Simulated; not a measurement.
Breaking a bond: NaH, singlet.

Method: full CI/cc-pVTZ, frozen core.

Question: Relative to R = 1.92 Å, what are the energies at R = 3.12, 4.65, 5.64, 6.65 Å?

Answer: 1.111 eV at 3.12 Å, 1.845 eV at 4.65 Å, 1.892 eV at 5.64 Å, 1.898 eV at 6.65 Å.
